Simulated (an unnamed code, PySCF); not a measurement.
Reaction (SMILES): C1CC12CC2 + 6 [H][H] (H2) → 5 C (CH4)
Structures are relaxed separately at B3LYP-D3(BJ)/def2-TZVP in the unnamed code.
Geometry of the first species:
SMILES: C1CC12CC2
```xyz
13

C      0.0000     0.0000     0.0000
C     -0.0042     0.7545     1.2698
C     -0.0040    -0.7717     1.2594
C      0.7672     0.0086    -1.2621
C     -0.7590     0.0085    -1.2671
H     -0.9167     1.2536     1.5717
H      0.9063     1.2537     1.5777
H     -0.9164    -1.2750     1.5546
H      0.9065    -1.2748     1.5605
H      1.2695    -0.9007    -1.5682
H      1.2693     0.9221    -1.5558
H     -1.2591    -0.9009    -1.5764
H     -1.2593     0.9220    -1.5641
```
Charge 0, spin multiplicity 1.

Property: energy of full hydrogenation (enthalpy at 298 K, with B3LYP-D3(BJ) rigid-rotor harmonic-oscillator terms from PySCF), in eV. Valence correlation only, unless marked. No spin-orbit coupling. Non-relativistic. CBS(X,Y): correlation extrapolated as X^-3; Hartree-Fock from the larger set. The bracket is a focal-point correction in the basis named.

```tsv
level	program	energy of full hydrogenation (eV)
HF-D3(BJ)/def2-TZVPD	PySCF + dftd3	-6.37
B3LYP-D3(BJ)/def2-TZVPD	unnamed code + dftd3	…
PBE0-D4/def2-TZVP	unnamed code + dftd4	-5.76
HSE06-D4/def2-TZVPD	unnamed code + dftd4	…
wB97M-V/def2-TZVPD	unnamed code	…
wB97X/def2-TZVPD	unnamed code	-5.97
RI-MP2/CBS(cc-pVTZ,cc-pVQZ)+[CCSD(T)-MP2]/cc-pVTZ	unnamed code	-5.81
```

Complete the blanks.


- B3LYP-D3(BJ)/def2-TZVPD, energy of full hydrogenation (eV): -5.86
- HSE06-D4/def2-TZVPD, energy of full hydrogenation (eV): -5.77
- wB97M-V/def2-TZVPD, energy of full hydrogenation (eV): -5.74
